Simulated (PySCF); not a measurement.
PBE against CAM-B3LYP for organic and small non-metal molecules: dipole moment.

Values in D, from PySCF. Where two bases are given, the first is that of PBE. CAM-B3LYP is a level with its own limits.

```csv
system,basis,PBE,CAM-B3LYP,PBE − CAM-B3LYP
[C]=C=[C] singlet,def2-TZVP,0.00,0.00,0.00
methanethiol singlet,def2-TZVP,1.55,1.56,-0.02
tert-butanol singlet,def2-TZVP,1.43,1.57,-0.14
carbon tetrachloride singlet,def2-TZVP,0.00,0.00,0.00
sulfuric acid singlet,def2-TZVP,2.96,3.11,-0.15
"2,2'-bipyridine singlet",def2-SVP,2.84,2.98,-0.14
benzothiadiazole singlet,def2-TZVP,1.74,1.87,-0.13
hexafluorobutadiene singlet,def2-TZVP,0.00,0.00,0.00
II singlet,def2-TZVP,0.00,0.00,0.00
C=Cc1ccccc1Cl singlet,def2-TZVP,1.44,1.59,-0.15
CBr singlet,def2-TZVP,1.83,1.92,-0.08
C#CCCC#C singlet,def2-TZVP,0.04,0.04,0.00
C=CCBr singlet,def2-TZVP,1.90,1.99,-0.09
CSCC(C)(C)C singlet,def2-SVP,1.40,1.41,-0.01
C#CCCC(=O)O singlet,def2-TZVP,1.63,1.70,-0.07
CO/C=C\c1ccco1 singlet,def2-SVP,2.26,2.37,-0.11
O=Cc1ccc(-c2cccs2)cc1 singlet,def2-SVP,4.01,3.72,0.29
```

The mean difference from CAM-B3LYP is -0.05 D (median -0.07) and the mean absolute one 0.08 D (median 0.08); PBE lies above in 5 and below in 12 of 17 cases. It is closest for II singlet (0.00), carbon tetrachloride singlet (0.00), [C]=C=[C] singlet (0.00) and furthest off for O=Cc1ccc(-c2cccs2)cc1 singlet (0.29), sulfuric acid singlet (-0.15), C=Cc1ccccc1Cl singlet (-0.15).
